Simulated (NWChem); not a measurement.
Isomers of C2H5N3Si, each optimised at B3LYP/6-31G* with NWChem, gas phase unless a solvent is named. Flexible species stand in one conformer each, which need not be the lowest. Pople sets run with spherical d functions. Relative energies count from the lowest isomer at each level and are electronic, without zero-point energy, on those geometries. Shieldings are non-relativistic GIAO values without spin-orbit effects.

A: N[SiH]1N=CC=N1
B: N[Si@H]1C=NC=N1
C: N#C/N=C\[SiH2]N
D: C(/C=N/[SiH2]N)#N

```json
[
 {"quantity": "relative energy, LDA (Slater exchange, VWN5)/def2-TZVP (kcal/mol)", "A": "0.0", "B": "12.2", "C": "39.2", "D": "26.1"},
 {"quantity": "relative energy, CAM-B3LYP/def2-TZVP (kcal/mol)", "A": "0.0", "B": "13.7", "C": "35.1", "D": "16.9"},
 {"quantity": "orbital gap (eV), B3LYP/6-31G*", "A": "[?]", "B": "4.65", "C": "4.58", "D": "5.12"},
 {"quantity": "SMD solvation free energy in water, B3LYP/6-31G* (kcal/mol)", "A": "[?]", "B": "-6.3", "C": "-2.8", "D": "-4.4"},
 {"quantity": "29Si shift against tetramethylsilane, PBE0/pcSseg-1 (ppm)", "A": "[?]", "B": "-9.1", "C": "-48.0", "D": "-25.0"}
]
```

Task: Some entries are withheld; supply them.

Result: 
- orbital gap (eV), B3LYP/6-31G*, A: 4.84
- SMD solvation free energy in water, B3LYP/6-31G* (kcal/mol), A: -7.7
- 29Si shift against tetramethylsilane, PBE0/pcSseg-1 (ppm), A: 8.1
